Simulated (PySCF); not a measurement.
Gas-phase reaction: 3 trisilylamine + 2 SiH4 ⇌ 3 H3SiNH2 + 4 Si2H5

Energies from PySCF, thermal terms from the rigid-rotor harmonic-oscillator model, ideal gas at 1 bar. † marks an energy on the PBE0/def2-TZVP geometry and frequencies; other levels use their own. MP2 freezes the core. 6-31G* has spherical d functions here. Open shells (unrestricted): Si2H5 (multiplicity 2); the rest are closed-shell singlets. B3LYP is the form with VWN-RPA correlation. H3SiNH2, Si2H5: computed as isolated molecules; such fragments, hydroxides, amides, oligomers or adducts are transient or little studied in the gas. MP2 isn't extrapolated to the basis-set limit.

```
level               ΔH°(298 K), kJ
------------------  --------------
B3LYP/6-31G*                   ___
B3LYP/def2-TZVP†               867
BLYP/def2-TZVP†                818
HF/def2-TZVP†                  840
M06-2X/def2-TZVP†              970
MP2/def2-SVP†                  ___
MP2/def2-TZVPP†                ___
PBE0/def2-TZVP                 827
LDA/def2-TZVP†                 911
ωB97M-V/def2-TZVP†             ___
```

Q: Some entries are withheld; supply them.

A: 
- B3LYP/6-31G*, ΔH°(298 K), kJ: 839
- MP2/def2-SVP†, ΔH°(298 K), kJ: 943
- MP2/def2-TZVPP†, ΔH°(298 K), kJ: 989
- ωB97M-V/def2-TZVP†, ΔH°(298 K), kJ: 981
